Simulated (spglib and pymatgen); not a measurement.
# K3Bi(AsSe2)6: one structure

```yaml
crystal:
  lattice:
    - [9.89072, 0.00000, 0.00000]
    - [-4.94536, 8.56561, 0.00000]
    - [0.00000, 0.00000, 7.96230]
  atoms:
    - { symbol: K, position: [0.00000, 0.00000, 0.00000] }
    - { symbol: K, position: [0.33333, 0.66667, 0.83457] }
    - { symbol: K, position: [0.66667, 0.33333, 0.16543] }
    - { symbol: Bi, position: [0.00000, 0.00000, 0.50000] }
    - { symbol: As, position: [0.29704, 0.84296, 0.36904] }
    - { symbol: As, position: [0.70296, 0.15704, 0.63096] }
    - { symbol: As, position: [0.15704, 0.45408, 0.36904] }
    - { symbol: As, position: [0.84296, 0.54592, 0.63096] }
    - { symbol: As, position: [0.54592, 0.70296, 0.36904] }
    - { symbol: As, position: [0.45408, 0.29704, 0.63096] }
    - { symbol: Se, position: [0.27600, 0.06325, 0.28633] }
    - { symbol: Se, position: [0.72400, 0.93675, 0.71367] }
    - { symbol: Se, position: [0.93675, 0.21275, 0.28633] }
    - { symbol: Se, position: [0.06325, 0.78725, 0.71367] }
    - { symbol: Se, position: [0.78725, 0.72400, 0.28633] }
    - { symbol: Se, position: [0.21275, 0.27600, 0.71367] }
    - { symbol: Se, position: [0.53245, 0.90559, 0.19959] }
    - { symbol: Se, position: [0.46755, 0.09441, 0.80041] }
    - { symbol: Se, position: [0.09441, 0.62686, 0.19959] }
    - { symbol: Se, position: [0.90559, 0.37314, 0.80041] }
    - { symbol: Se, position: [0.37314, 0.46755, 0.19959] }
    - { symbol: Se, position: [0.62686, 0.53245, 0.80041] }
```

Q: Compute the reciprocal basis b1, b2, b3 (a_i·b_j = 2π δ_ij).

A: rows in 1/Å:
```
0.6353  0.3668  0.0000
0.0000  0.7335  0.0000
0.0000  0.0000  0.7891
```

Zone volume 0.3677 Å⁻³.

Q: Reduce the Γ-centred 3×3×3 Monkhorst–Pack mesh by symmetry and time reversal: how many points are left?

A: 8 of 27.

Coordinates from mp-865961 of the Materials Project (computed, not measured). Worked out with spglib and pymatgen to 0.01 Å.
